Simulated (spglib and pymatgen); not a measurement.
Cs2VHO4 in Cmc2₁

Space group Cmc2₁ (No. 36); a = 5.496 Å, b = 12.807 Å, c = 9.048 Å, α = 90.00°, β = 90.00°, γ = 90.00°

```csv
atom,site,symmetry,x,y,z
Cs,4a,m..,0.0000,0.6158,0.4490
Cs,4a,m..,0.0000,0.0596,0.1042
V,4a,m..,0.0000,0.3040,0.3772
H,4a,m..,0.0000,0.1695,0.7782
O,4a,m..,0.0000,0.6289,0.0412
O,8b,1,0.2760,0.3352,0.2806
O,4a,m..,0.0000,0.1722,0.4099
```

Generate every atomic position in the conventional cell.

32 atoms, in fractional coordinates:

| atom | x | y | z |
|---|---|---|---|
| Cs | 0.0000 | 0.3842 | 0.9490 |
| Cs | 0.0000 | 0.6158 | 0.4490 |
| Cs | 0.5000 | 0.1158 | 0.4490 |
| Cs | 0.5000 | 0.8842 | 0.9490 |
| Cs | 0.0000 | 0.0596 | 0.1042 |
| Cs | 0.0000 | 0.9404 | 0.6042 |
| Cs | 0.5000 | 0.4404 | 0.6042 |
| Cs | 0.5000 | 0.5596 | 0.1042 |
| V | 0.0000 | 0.3040 | 0.3772 |
| V | 0.0000 | 0.6960 | 0.8772 |
| V | 0.5000 | 0.1960 | 0.8772 |
| V | 0.5000 | 0.8040 | 0.3772 |
| H | 0.0000 | 0.1695 | 0.7782 |
| H | 0.0000 | 0.8305 | 0.2782 |
| H | 0.5000 | 0.3305 | 0.2782 |
| H | 0.5000 | 0.6695 | 0.7782 |
| O | 0.0000 | 0.3711 | 0.5412 |
| O | 0.0000 | 0.6289 | 0.0412 |
| O | 0.5000 | 0.1289 | 0.0412 |
| O | 0.5000 | 0.8711 | 0.5412 |
| O | 0.2240 | 0.1648 | 0.7806 |
| O | 0.2240 | 0.8352 | 0.2806 |
| O | 0.2760 | 0.3352 | 0.2806 |
| O | 0.2760 | 0.6648 | 0.7806 |
| O | 0.7240 | 0.3352 | 0.2806 |
| O | 0.7240 | 0.6648 | 0.7806 |
| O | 0.7760 | 0.1648 | 0.7806 |
| O | 0.7760 | 0.8352 | 0.2806 |
| O | 0.0000 | 0.1722 | 0.4099 |
| O | 0.0000 | 0.8278 | 0.9099 |
| O | 0.5000 | 0.3278 | 0.9099 |
| O | 0.5000 | 0.6722 | 0.4099 |

Coordinates from mp-1096946 of the Materials Project (computed, not measured). Analysis: spglib and pymatgen, 0.01 Å.
